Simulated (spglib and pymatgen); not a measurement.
Simulated powder pattern, Fe Kα, λ = 1.93735 Å (kinematic, ideal powder, no thermal factors, no anomalous dispersion; the 14 strongest lines at most, above 1 %, up to 2θ = 90°):

| 2θ (°) | I/Imax (%) |
|---|---|
| 33.14 | 78 |
| 38.46 | 100 |
| 55.52 | 71 |
| 66.21 | 37 |
| 69.56 | 25 |
| 82.40 | 12 |

Question: Pick the candidate that matches the pattern.
(A) ZnS, F-43m (No. 216), a = b = c = 5.3874 Å, α = β = γ = 90.00°
(B) TiS2, C2/m (No. 12), a = 5.9357 Å, b = 3.4270 Å, c = 11.2459 Å, α = γ = 90.00°, β = 95.54°
(C) EuZn, Pm-3m (No. 221), a = b = c = 3.7412 Å, α = β = γ = 90.00°
(D) EuS, Fm-3m (No. 225), a = b = c = 5.8825 Å, α = β = γ = 90.00°

Answer: D, EuS, Fm-3m (No. 225), a = b = c = 5.8825 Å, α = β = γ = 90.00°

Other candidates: ZnS, DFT-relaxed, Materials Project mp-10695; EuZn, DFT-relaxed, Materials Project mp-1261; TiS2, DFT-relaxed, Materials Project mp-1062030.

The structure is the DFT-relaxed one (GGA, GGA+U or r2SCAN) of Materials Project entry mp-20587. (spglib and pymatgen; tolerance 0.01 Å.)
